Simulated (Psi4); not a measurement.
C$_{4}$H$_{2}$F$_{3}$O$_{2}$ (SMILES O=[C]C=C(O)C(F)(F)F), doublet, at a GFN2-xTB geometry; BP86/STO-3G (Psi4).

Psi4 was given this input:
```
memory 2 GB

molecule mol {
0 2
  O     2.643491   -1.419343    0.530213
  C     2.038181   -0.469113    0.254003
  C     1.435541    0.667598   -0.069733
  C     0.058323    0.894165   -0.215863
  O    -0.490187    2.097386   -0.553546
  C    -0.950072   -0.183266   -0.017704
  F    -1.847195    0.101153    0.944730
  F    -1.674890   -0.441388   -1.123695
  F    -0.369054   -1.342561    0.333468
  H     2.104591    1.502386   -0.233417
  H     0.197402    2.762133   -0.674668
}

set basis sto-3g
set reference uks

energy('bp86')
print_variables()
```

**Question.** Predict the main parts of the log of this Psi4 run.

**Answer.** 
```
   => Loading Basis Set <=

    Name: STO-3G
    Role: ORBITAL
    Keyword: BASIS

         ---------------------------------------------------------
                                   SCF
               by Justin Turney, Rob Parrish, Andy Simmonett
                          and Daniel G. A. Smith
                              UKS Reference
         ---------------------------------------------------------

  ==> Geometry <==

    Molecular point group: c1
    Full point group: C1

    Geometry (in Angstrom), charge = 0, multiplicity = 2:

       Center              X                  Y                   Z               Mass
    ------------   -----------------  -----------------  -----------------  -----------------
         O            2.687950000445    -1.376791412608     0.522620619302    15.994914619570
         C            2.082640000445    -0.426561412608     0.246410619302    12.000000000000
         C            1.480000000445     0.710149587392    -0.077325380698    12.000000000000
         C            0.102782000445     0.936716587392    -0.223455380698    12.000000000000
         O           -0.445727999555     2.139937587392    -0.561138380698    15.994914619570
         C           -0.905612999555    -0.140714412608    -0.025296380698    12.000000000000
         F           -1.802735999555     0.143704587392     0.937137619302    18.998403162730
         F           -1.630430999555    -0.398836412608    -1.131287380698    18.998403162730
         F           -0.324594999555    -1.300009412608     0.325875619302    18.998403162730
         H            2.149050000445     1.544937587392    -0.241009380698     1.007825032230
         H            0.241861000445     2.804684587392    -0.682260380698     1.007825032230

  Running in c1 symmetry.

  Rotational constants: A =      0.08322  B =      0.04323  C =      0.03338 [cm^-1]
  Rotational constants: A =   2494.80675  B =   1296.07167  C =   1000.62067 [MHz]
  Nuclear repulsion =  467.302813589208142

  Charge       = 0
  Multiplicity = 2
  Electrons    = 69
  Nalpha       = 35
  Nbeta        = 34

  ==> Algorithm <==

  SCF Algorithm Type is DF.
  DIIS enabled.
  MOM disabled.
  Fractional occupation disabled.
  Guess Type is SAD.
  Energy threshold   = 1.00e-06
  Density threshold  = 1.00e-06
  Integral threshold = 1.00e-12

  ==> Primary Basis <==

  Basis Set: STO-3G
    Blend: STO-3G
    Number of shells: 29
    Number of basis functions: 47
    Number of Cartesian functions: 47
[...]
      Ntotal   =   68.9999559976 ; deviation = -4.400e-05

   @Spin Contamination Metric:   4.474972276E-03
   @S^2 Expected:                7.500000000E-01
   @S^2 Observed:                7.544749723E-01
   @S   Expected:                5.000000000E-01
   @S   Observed:                5.000000000E-01

    Orbital Energies [Eh]
    ---------------------

    Alpha Occupied:

[...]
    Alpha Virtual:

[...]
    Beta Occupied:

[...]
      34A     -0.130499

    Beta Virtual:

[...]
      47A      0.899705

    Final Occupation by Irrep:
              A
    DOCC [    34 ]
    SOCC [     1 ]
    NA   [    35 ]
    NB   [    34 ]

  @DF-UKS Final Energy:  -595.13604869223593

   => Energetics <=

    Nuclear Repulsion Energy =            467.3028135892081423
    One-Electron Energy =               -1754.5773959915261457
    Two-Electron Energy =                 763.4590053599752082
    DFT Exchange-Correlation Energy =     -71.3204716498931504
    Empirical Dispersion Energy =           0.0000000000000000
    VV10 Nonlocal Energy =                  0.0000000000000000
    Total Energy =                       -595.1360486922359314

  UHF NO Occupations:
  HONO-2 :   33  A 1.9997607
  HONO-1 :   34  A 1.9982083
  HONO-0 :   35  A 1.0000000
  LUNO+0 :   36  A 0.0017917
  LUNO+1 :   37  A 0.0002393
  LUNO+2 :   38  A 0.0000595
  LUNO+3 :   39  A 0.0000505

Computation Completed

Properties will be evaluated at   0.000000,   0.000000,   0.000000 [a0]

Properties computed using the SCF density matrix

 Multipole Moments:

 ------------------------------------------------------------------------------------
     Multipole            Electronic (a.u.)      Nuclear  (a.u.)        Total (a.u.)
 ------------------------------------------------------------------------------------

 L = 1.  Multiply by 2.5417464519 to convert [e a0] to [Debye]
 Dipole X            :         -5.2386688            5.7970808            0.5584120
 Dipole Y            :         -4.8073633            5.5483541            0.7409908
 Dipole Z            :          0.8437030           -0.9899864           -0.1462834
 Magnitude           :                                                    0.9393030

 ------------------------------------------------------------------------------------

  Variable Map:
  ----------------------------------------------------------------------------
[...]
  Array Variable Map:
  ----------------------------------------------------------------------------
[...]
[...]
```
